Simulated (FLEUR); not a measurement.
FLEUR run on Li₂S (P1, 3 atoms in the cell): self-consistent single point.

Method: PBE, all-electron FLAPW (FLEUR), scalar-relativistic valence in FLEUR.

The change in words: lattice scaled by 0.98. Reference geometry:
```
CELL_PARAMETERS angstrom
      0.00000     2.86000     2.86000
      2.86000     0.00000     2.86000
      2.86000     2.86000     0.00000
ATOMIC_POSITIONS crystal
  Li 0.24969 0.21607 0.25865
  Li 0.73156 0.75944 0.72872
  S  0.01875 0.02449 0.01263
```

Reference input (self-consistent single point, DFT, PBE, all-electron FLAPW (FLEUR), scalar-relativistic valence): Kmax = 4.5 1/bohr; GmaxXC = 13.5 1/bohr; xcFunctional = pbe; jspins = 1; l_soc = F; mode = hist; fermiSmearingEnergy = 0.00073499 Htr; mesh (inpgen div1-3) = 5 5 5; inpgen gamma flag = false; Gmax = 13.5 1/bohr; numbands = 0; maxIterBroyd = 99. This run's input differs from it in these lines:

```diff
@@ -3,5 +3,5 @@
 &input film=f /
--0.0000000000 5.4046167164 5.4046167164
-5.4046167164 -0.0000000000 5.4046167164
-5.4046167164 5.4046167164 -0.0000000000
+0.0000000000 5.2965243821 5.2965243821
+5.2965243821 -0.0000000000 5.2965243821
+5.2965243821 5.2965243821 -0.0000000000
 1.0
@@ -44,5 +44,5 @@
          <bravaisMatrix>
-            <row-1>    0.0000000000000000     5.4046167163999996     5.4046167163999996</row-1>
-            <row-2>    5.4046167163999996     0.0000000000000000     5.4046167163999996</row-2>
-            <row-3>    5.4046167163999996     5.4046167163999996     0.0000000000000000</row-3>
+            <row-1>    0.0000000000000000     5.2965243821000003     5.2965243821000003</row-1>
+            <row-2>    5.2965243821000003     0.0000000000000000     5.2965243821000003</row-2>
+            <row-3>    5.2965243821000003     5.2965243821000003     0.0000000000000000</row-3>
          </bravaisMatrix>
```

Output, abridged:

```
 Iteration:     1   Distance:       6.14940607 me/bohr^3
 Iteration:     2   Distance:       5.54858497 me/bohr^3
 Iteration:     3   Distance:       2.29120161 me/bohr^3
 Iteration:     4   Distance:       0.90318302 me/bohr^3
 Iteration:     5   Distance:       0.47654881 me/bohr^3
   [... 6 lines left out ...]
 Iteration:    12   Distance:       0.00024288 me/bohr^3
 Iteration:    13   Distance:       0.00016400 me/bohr^3
 Iteration:    14   Distance:       0.00004137 me/bohr^3
 Iteration:    15   Distance:       0.00000664 me/bohr^3
 Reset of history
 Run finished successfully
 Stop message:
   Structural relaxation: new displacements generated

[file out, last iteration]
             iter=     16
[...]
          total density-effective poten   -6.4580316442E+02
          total charge density-energy d   -2.9511708849E+01
 Updated energy parameters for spin:           1
[...]
 fermi energy and band-weighting factors:

[...]
FERMIE:
          first approx. to ef    (T=0)  :   0.077024 htr   (energy of the highest occ. eigenvalue)
          number of occ. states  (T=0)  :        252
          first approx. to seigv (T=0)  :  -0.514399 htr
          sum of weights of occ. states :   4.000000
          sum of semicore charge        :   0.000000 e
FERHIS:  Fermi-Energy by histogram:
          bandgap                     :   0.130477 htr
   [... lines left out ...]
          charge neutrality (T=0)     :   0.000000    (zero if the highest occ. eigenvalue is "entirely" occupied)
 Direct bandgap for spin            1 :   0.16142142327974929       Htr
 ---->    free energy=                      -414.3826514187 htr
   [... lines left out ...]
 TOTAL FORCE FOR ATOM TYPE=  1  X=  2.514   Y=  2.692   Z=  2.467
                       FX_TOT= 0.012204 FY_TOT= 0.007609 FZ_TOT= 0.013970
 TOTAL FORCE FOR ATOM TYPE=  2  X= -2.711   Y= -2.859   Z= -2.696
                       FX_TOT= 0.001903 FY_TOT= 0.009122 FZ_TOT= 0.002011
 TOTAL FORCE FOR ATOM TYPE=  3  X=  0.197   Y=  0.166   Z=  0.229
                       FX_TOT=-0.013693 FY_TOT=-0.016271 FZ_TOT=-0.015502
```

The run converged in 15 iterations. FLEUR gives forces in its relaxation mode, with a further iteration, so its stop message speaks of a relaxation. Against the reference run the free energy rises by 16.8 meV/atom and the gap on the mesh goes from 3.577 to 3.550 eV.

The starting cell has typed, rounded lattice constants, without a prior relaxation at this level. Its atoms were displaced at random from the sites of space group no. 225. For this run, on top of that: lattice scaled by 0.98. Values depend on the basis (sphere radii, cutoffs, local orbitals), which need not be converged.

Cost on one core of a shared machine: roughly 4 min.
